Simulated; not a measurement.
DFT, PBE, plane waves, the program's default PAW files: diamond-structure Si with a vacancy, atoms displaced (Si63), unrelaxed at the host's lattice constant, 63 atoms. Basis and mesh were picked for this test and aren't claimed converged.

```yaml
cell: 10.86, 10.86, 10.86 Å; 90, 90, 90°
distance_to_the_nearest_atom: 2.25 to 2.36 Å
task: single point
k mesh: 2×2×2
hamiltonian.xc: pbe
kind_of_files: paw
scf.occupations.method: gaussian
scf.occupations.width: 0.05 eV
output.forces: true
memory maximum (--max-ram): 200GiB
accuracy: medium (default)
basis.precision: auto (default)
basis.xc_grid: 2 (default)
scf.eigensolver.kind: auto (default)
scf.mixing.algorithm: auto (default)
scf.mixing.preconditioner: auto (default)
scf.convergence.dr2_threshold: 1e-06 (default)
scf.lower_state_search: light (default)
k-points after symmetry: 8
bands_at_the_start: 189
electrons: 252
plane waves at Γ: 25173
cutoff (eV): 420
FFT grid: 75×75×75
symmetry_operations: 1
```

Hardware: Arm Neoverse V2, 96 cores on 1 socket, no SMT, 1 L3 cache group.

Each time is the median wall time of two to five repeats, run one at a time on the otherwise empty machine; start-up is included. Processes are pinned to neighbouring cores unless said otherwise. The build: release build for Arm (Neoverse V2), one process with threads; another build can shift the numbers. Scratch files lie in a memory file system. The time of a restarted run leaves out the earlier run that it starts from.

Started as
```bash
OMP_NUM_THREADS=32 DFT_TIMINGS=1 dft run --backend cpu --threads 32 --max-ram 200GiB --events-out run.ndjson --runs-dir run.runs --progress --plain run.yaml
```
(32 threads, checkpoint.read = not set, earlier_run = none (default)) it takes 4.9 s and 8 SCF iterations (all cycles of the run, searches included).

Problem. How long does it take after this change: checkpoint.read = first.ck, earlier_run = first_atom_moved_ang=0 orbitals_saved=false hamiltonian.xc=lda?

Solution. About 5.8 s (3 runs within 1 %): 1.2× as long. The largest move is in band solves (diag): 3.7 s to 4.5 s. The band solves carry the change: the iterations make 22894 against 29617 applications of H to a band, at 0.16 against 0.15 ms of diag time each. As resolved by the program: residual threshold (eV) 1e-06 against 1e-07. Applications of H to a band go from 23278 to 30001. Change in the result: energy under 0.001 meV/atom, forces (largest component) 0.055 meV/Å.

Keys are those of the program.
